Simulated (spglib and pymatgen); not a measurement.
**Ca(TmS₂)₂: a form to analyse**

This cell was written in a non-standard basis with a shifted origin.

```
Ca(TmS2)2
1.0
   12.82121     0.00000   -12.99824
  -12.82121     3.84789     0.00000
    0.00000     3.84789     0.00000
Ca S Tm
4 16 8
Direct
  0.94421   0.08526   0.64726
  0.44421   0.34766   0.88486
  0.27735   0.91840   0.81412
  0.77735   0.18080   0.05172
  0.97863   0.78488   0.94764
  0.88747   0.41806   0.31446
  0.24293   0.54918   0.18334
  0.12236   0.67713   0.55539
  0.59920   0.58893   0.14359
  0.24230   0.04548   0.18704
  0.38747   0.90138   0.33114
  0.83409   0.84800   0.38452
  0.74293   0.48118   0.75134
  0.47926   0.22058   0.51194
  0.62236   0.11209   0.62043
  0.74230   0.98362   0.74890
  0.47863   0.71688   0.51564
  0.33409   0.36468   0.36784
  0.97926   0.28244   0.95008
  0.09920   0.15397   0.07855
  0.15866   0.07797   0.65455
  0.44401   0.82302   0.90950
  0.65866   0.78385   0.44867
  0.77755   0.65656   0.07596
  0.94401   0.60950   0.62302
  0.27755   0.44304   0.78948
  0.56290   0.18809   0.04443
  0.06290   0.48221   0.25031
```

Task: Determine the space group and list the independent atoms.

Result: Orthorhombic, point group mmm, Pearson symbol oP28; the primitive cell holds 28 atoms. Sites, in one of the equivalent choices of origin:

Space group Pnma (No. 62); a = 12.821 Å, b = 3.848 Å, c = 12.998 Å, α = β = γ = 90.00°

```csv
atom,site,symmetry,x,y,z
Ca,4c,.m.,0.3688,0.2500,0.4166
Tm,4c,.m.,0.1068,0.2500,0.5832
Tm,4c,.m.,0.1471,0.2500,0.2021
S,4c,.m.,0.2175,0.2500,0.7616
S,4c,.m.,0.2583,0.2500,0.0267
S,4c,.m.,0.0309,0.7500,0.1185
S,4c,.m.,0.0340,0.2500,0.3821
```

Coordinates from mp-1194132 of the Materials Project (computed, not measured). Worked out with spglib and pymatgen to 0.01 Å.
